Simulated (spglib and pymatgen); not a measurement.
An unreduced description of a crystal follows.

```
CELL_PARAMETERS angstrom
     -0.71940     0.31648    -8.61294
     -4.67171    -2.07470     0.31397
      3.29651     5.86691     4.28257
ATOMIC_POSITIONS crystal
  Fe 0.49842 0.92377 0.91371
  Fe 0.49842 0.42377 0.91371
  Nb 0.33797 0.17970 0.41964
  Nb 0.65887 0.16784 0.40778
  Nb 0.16480 0.50060 0.74054
  Nb 0.65887 0.00060 0.74054
  Nb 0.16480 0.67970 0.41964
  Nb 0.33797 0.34694 0.08688
  Nb 0.83204 0.84694 0.08688
  Nb 0.83204 0.66784 0.40778
  P  0.99842 0.92377 0.91371
  P  0.99842 0.42377 0.91371
```

Question: Reduce this cell to its standard setting and name the space group.

Answer: Tetragonal, point group 4/mmm, Pearson symbol tP12; the primitive cell holds 12 atoms. Sites, in one of the equivalent choices of origin:

Space group P4/mcc (No. 124); a = 6.116 Å, b = 6.116 Å, c = 5.121 Å, α = 90.00°, β = 90.00°, γ = 90.00°

| atom | site | symmetry | x | y | z |
|---|---|---|---|---|---|
| Nb | 8m | m.. | 0.3336 | 0.1605 | 0.0000 |
| Fe | 2a | 422 | 0.0000 | 0.0000 | 0.2500 |
| P | 2c | 422 | 0.5000 | 0.5000 | 0.2500 |

Structure: Materials Project mp-1103173, relaxed with DFT. Worked out with spglib and pymatgen to 0.01 Å.
